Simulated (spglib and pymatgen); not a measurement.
Yb5CuSn3 in P6₃/mcm

Space group P6₃/mcm (No. 193); a = 9.392 Å, b = 9.392 Å, c = 6.542 Å, α = 90.00°, β = 90.00°, γ = 120.00°

| atom | site | symmetry | x | y | z |
|---|---|---|---|---|---|
| Yb | 6g | m2m | 0.2559 | 0.2559 | 0.7500 |
| Yb | 4d | 3.2 | 0.3333 | 0.6667 | 0.0000 |
| Cu | 2b | -3.m | 0.0000 | 0.0000 | 0.0000 |
| Sn | 6g | m2m | 0.4032 | 0.4032 | 0.2500 |

### Question
List all atoms of the conventional cell.

### Answer
18 atoms, in fractional coordinates:

| atom | x | y | z |
|---|---|---|---|
| Yb | 0.0000 | 0.2559 | 0.2500 |
| Yb | 0.0000 | 0.7441 | 0.7500 |
| Yb | 0.2559 | 0.0000 | 0.2500 |
| Yb | 0.2559 | 0.2559 | 0.7500 |
| Yb | 0.7441 | 0.0000 | 0.7500 |
| Yb | 0.7441 | 0.7441 | 0.2500 |
| Yb | 0.3333 | 0.6667 | 0.0000 |
| Yb | 0.3333 | 0.6667 | 0.5000 |
| Yb | 0.6667 | 0.3333 | 0.0000 |
| Yb | 0.6667 | 0.3333 | 0.5000 |
| Cu | 0.0000 | 0.0000 | 0.0000 |
| Cu | 0.0000 | 0.0000 | 0.5000 |
| Sn | 0.0000 | 0.4032 | 0.7500 |
| Sn | 0.0000 | 0.5968 | 0.2500 |
| Sn | 0.4032 | 0.0000 | 0.7500 |
| Sn | 0.4032 | 0.4032 | 0.2500 |
| Sn | 0.5968 | 0.0000 | 0.2500 |
| Sn | 0.5968 | 0.5968 | 0.7500 |

The structure is the DFT-relaxed one (GGA, GGA+U or r2SCAN) of Materials Project entry mp-1190022. Worked out with spglib and pymatgen to 0.01 Å.
